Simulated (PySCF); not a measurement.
NiO₂, SMILES [O]=[Ni]=[O], multiplicity 1.

The structure is a stationary point at B3LYP-D3(BJ)/def2-TZVP. A frequency run showed that this geometry is not a minimum. The multiplicity is an assumed one; other spin states were not compared.

Two levels are set side by side: PBE/def2-TZVPD (PySCF) and r2SCAN/def2-TZVPD (PySCF). Same geometry, gas phase. Differences are taken from unrounded values.

```
quantity                     r2SCAN
---------------------------  ------
orbital gap (eV)               0.80
highest occupied level (eV)   -7.68
lowest empty level (eV)       -6.89
mean polarisability (bohr³)    34.5
```

### Question
What does PBE give, and how far is it from r2SCAN? (Estimate from the structure and the level; the computed values follow.)

### Answer

| quantity | PBE | PBE minus r2SCAN |
|---|---|---|
| orbital gap (eV) | 0.48 | -0.32 |
| highest occupied level (eV) | -7.32 | 0.36 |
| lowest empty level (eV) | -6.85 | 0.04 |
| mean polarisability (bohr³) | 35.3 | 0.8 |

Rough cost on one machine, each run with all the roots and properties that it gave: r2SCAN against PBE about 3 times.
